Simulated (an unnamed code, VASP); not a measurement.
# SiC (Moissanite 3C) in two plane-wave programs, part 2 of 2

One calculation is typed for both programs; each brings its own data sets and cutoff. How far apart do they land? The cell is taken from a series of VASP runs on this material, whose earlier steps may have relaxed, scaled or displaced it; both programs get it as it stands.

VASP 6.6.1 and the unnamed code.

So far: The starting structure; VASP: zone-centre phonons, PBEsol with D3(BJ); the unnamed code: zone-centre phonons, PBEsol with D3(BJ); Side by side.

### Step 5. The unnamed code: relaxation of cell and atoms, HSE06

Level of this step: the unnamed code beside VASP: Kohn-Sham DFT, plane waves, HSE06 (unnamed code).

The relaxed volume is the usual yardstick between codes: its relative difference is about their pressure difference at one cell divided by the bulk modulus. The cell compared in this pair holds 20.69 Å³, against 20.35 Å³ for the pair before.

The cell is taken from a series of VASP runs on this material, whose earlier steps may have relaxed, scaled or displaced it; both programs get it as it stands.

File input.yaml:

```yaml
crystal:
  lattice:
    - [0.0, 2.179, 2.179]
    - [2.179, 0.0, 2.179]
    - [2.179, 2.179, 0.0]
  atoms:
    - { symbol: Si, position: [0.0, 0.0, 0.0] }
    - { symbol: C, position: [0.75, 0.75, 0.75] }
hamiltonian:
  xc: { exchange: pbe, correlation: pbe, exx: { coeff: 0.25, omega: 0.2 } }
  pseudopotentials: { kind: paw }
kpoints:
  mp_grid: { grid: [8, 8, 8] }
scf:
  occupations: { method: gaussian, width: 0.03 }
relax:
  f_tol: 0.01
  max_steps: 60
  cell: { stress_tol: 0.05 }
output:
  forces: true
  stress: true
```

Started as:

```console
> dft run input.yaml --threads 4 --pin off --max-ram 9216MiB --backend cpu --events-out ev --progress --plain --runs-dir out
```

Numbers of over 12 decimals in the logs are rounded to 6 here.

The log of the run:

```text
[...]
Crystal: 2 atoms, lattice volume = 20.692 Å³
Basis set: ecut = 420 eV, 411 PW (Γ), exchange–correlation on 48×48×48 points (8 copies of the dense FFT grid, shifted against one another)
Bands: 8, of which v1, the nominal top of the filled ones, is band 4 counted from 1 (3 counted from 0)
Symmetry: 24 space group operations
[...]
k-points: 29 of 512 (time reversal used)
[...]
--- Relaxed structure (3 steps of the walk, 3 accepted, 1 SCFs on fresh bases) ---
  F+E_penalty+E_count = -887.79545920 eV   max|allowed force component| = 1.226e-16 eV/Å   (the final SCF, on the basis selected at the relaxed cell)
  cell:  # Å, volume = 20.5631 Å³
    - [0, 2.174466, 2.174466]
    - [2.174466, 0, 2.174466]
    - [2.174466, 2.174466, 0]
  atoms:
    - { symbol: Si, position: [0, 0, 0] }
    - { symbol: C, position: [0.750000, 0.750000, 0.750000] }
[key lines of the parts left out:]
Free energy (F): -887.795459 eV
Fermi energy:    10.059107 eV
P = ⅓ Tr σ = -0.0092 GPa (-0.092 kbar)
```

It took 21 s on 4 threads of Arm Neoverse V1, shared host; peak memory 1 GiB.

### Step 6. VASP: relaxation of cell and atoms, HSE06

The same cell, functional, mesh and smearing now go to VASP, with its own data sets and cutoff.

The run reads the wave functions of an earlier VASP run, which isn't shown here.

File INCAR:

```
SYSTEM = SiC
PREC = Accurate
ENCUT = 520
EDIFF = 1E-07
NELM = 100
ISMEAR = 0
SIGMA = 0.03
LREAL = .FALSE.
ALGO = Normal
LHFCALC = .TRUE.
AEXX = 0.25
GGA = PE
HFSCREEN = 0.2
LASPH = .TRUE.
NBANDS = 10
PRECFOCK = Fast
LORBIT = 11
LWAVE = .FALSE.
LCHARG = .FALSE.
KPAR = 2
IBRION = 2
NSW = 50
ISIF = 3
EDIFFG = -0.002
```

File POSCAR:

```
SiC
1.0
    0.0000000000      2.1790000000      2.1790000000
    2.1790000000      0.0000000000      2.1790000000
    2.1790000000      2.1790000000      0.0000000000
Si C
1 1
Direct
    0.0000000000      0.0000000000      0.0000000000
    0.7500000000      0.7500000000      0.7500000000
```

File KPOINTS:

```
Automatic mesh
0
Gamma
8 8 8
0 0 0
```

Potentials, in the order of the species: Si and C (PBE family, release 64).

Started as:

```console
> mpirun -np 2 vasp_std
```

The log of the run:

```text
[banner, memory and clock lines left out]
running    2 mpi-ranks, on    1 nodes
[...]
LDA part: xc-table for (Slater+PW92), standard interpolation
 found WAVECAR, reading the header
 POSCAR, INCAR and KPOINTS ok, starting setup
[...]
reading WAVECAR
 the WAVECAR file was read successfully
 initial charge from wavefunction
 entering main loop
       N       E                     dE             d eps       ncg     rms          rms(c)
DAV:   1    -0.174612943407E+02   -0.17461E+02   -0.43588E-01   580   0.413E+00    0.268E+00
DAV:   2    -0.174620747156E+02   -0.78037E-03   -0.10185E-02   720   0.732E-01    0.178E+00
DAV:   3    -0.174611664749E+02    0.90824E-03   -0.23927E-03   664   0.245E-01    0.104E+00
DAV:   4    -0.174610361286E+02    0.13035E-03   -0.34658E-04   674   0.101E-01    0.589E-01
[...]
DAV:   9    -0.174609312569E+02    0.66261E-06   -0.35173E-07   586   0.467E-03    0.369E-02
DAV:  10    -0.174609310820E+02    0.17490E-06   -0.12429E-07   312   0.290E-03    0.213E-02
[...]
DAV:   8    -0.174606384054E+02    0.58314E-06   -0.45890E-07   618   0.369E-03    0.664E-03
DAV:   9    -0.174606383137E+02    0.91730E-07   -0.12745E-07   322   0.210E-03
   2 F= -.17460638E+02 E0= -.17460638E+02  d E =0.292751E-03
 trial-energy change:    0.000293  1 .order    0.000312   -0.004010    0.004634
 step:   0.4672(harm=  0.4639)  dis= 0.00000  next Energy=   -17.461870 (dE=-0.939E-03)
[...]
N       E                     dE             d eps       ncg     rms          rms(c)
DAV:   1    -0.174621805047E+02   -0.15421E-02   -0.19625E-02   582   0.105E+00    0.169E-01
DAV:   2    -0.174620147567E+02    0.16575E-03   -0.27499E-04   610   0.112E-01    0.109E-01
DAV:   3    -0.174619100433E+02    0.10471E-03   -0.21972E-04   598   0.839E-02    0.538E-02
DAV:   4    -0.174618895428E+02    0.20501E-04   -0.33317E-05   604   0.356E-02    0.238E-02
[...]
DAV:   9    -0.174618762872E+02    0.21518E-06   -0.42559E-08   296   0.134E-03    0.239E-03
DAV:  10    -0.174618761764E+02    0.11077E-06   -0.11395E-08   296   0.759E-04    0.182E-03
DAV:  11    -0.174618761148E+02    0.61550E-07   -0.29708E-09   296   0.409E-04
   3 F= -.17461876E+02 E0= -.17461876E+02  d E =-.945050E-03
[...]
reached required accuracy - stopping structural energy minimisation
```

Parts of OUTCAR (step 6):

```text
  Total        0.0004962      0.0004962      0.0004962     -0.0000000      0.0000000      0.0000000
  in kB        0.0387260      0.0387260      0.0387260     -0.0000000      0.0000000      0.0000000
  external PRESSURE =       0.0387260 kB  Pullay stress =       0.0000000 kB

 POSITION                                       TOTAL-FORCE (eV/Angst)
 -----------------------------------------------------------------------------------
      0.00000      0.00000      0.00000         0.000000     -0.000000      0.000000
      3.25983      3.25983      3.25983        -0.000000      0.000000     -0.000000
 -----------------------------------------------------------------------------------
    total drift:                               -0.000001      0.000000     -0.000000

  FREE ENERGIE OF THE ION-ELECTRON SYSTEM (eV)
  ---------------------------------------------------
  free  energy   TOTEN  =       -17.4618761148 eV

  energy  without entropy=      -17.4618761148  energy(sigma->0) =      -17.46187611

 reached required accuracy - stopping structural energy minimisation

[... 3 further parts left out ...]
[key lines of the parts left out:]
E-fermi :   7.7132
```

The run keeps the 24 symmetry operations of its start, so it cannot find a distortion of lower symmetry.

### Step 7. Differences

What differs besides the data sets and the points named for the pairs above, as far as they apply: exact exchange at q = 0 is treated differently, which shows on coarse meshes; VASP keeps PBE cores, the unnamed code makes them for the functional; both relaxations stop at a tolerance, which leaves soft axes loose, and VASP keeps its plane-wave basis; the unnamed code adds a Pulay correction to the stress that steers its cell, VASP none; VASP takes a coarser grid for exact exchange (PRECFOCK = Fast). Total energies have different zeros and are not compared.

Both answers:

```csv
quantity,unnamed code,VASP,difference
volume (Å³),20.56,20.53,+0.17 %
"edge a after relaxation, in the typed setting (Å)",3.075,3.073,+0.06 %
```

The walks stopped with -0.01 GPa left in the unnamed code and 0.00 GPa in VASP; each walk ends within a tolerance, so the volume difference is uncertain by about these residues over the bulk modulus, most in soft cells.

### Step 8. Outcome

* r.m.s. difference of the optical zone-centre modes, each program's sorted by frequency (zone-centre phonons, PBEsol with D3(BJ)): 1.5 cm⁻¹
* difference in volume (relaxation of cell and atoms, HSE06): 0.17 %

In words: The difference in volume is 0.17 % (relaxation of cell and atoms, HSE06), within the 1.2 % picked in this series as the mark of a large difference, as far as the stopping tolerances let one tell. Such differences can come from data sets, numerical settings and the points named under the comparisons, not from the functional's error against experiment.

[Lines on the potential files, build, host, timing and source positions are cut from VASP's logs without a mark.]

[Logs are printed without paths, hosts, clocks, repeated set-up lines and the standing remarks that a program may print on its own settings, such as how far it seeks lower states.]

[Hosts, paths, dates, database ids (printed as entryN), source tags and the programs' standing remarks are cut or masked in the printed files.]
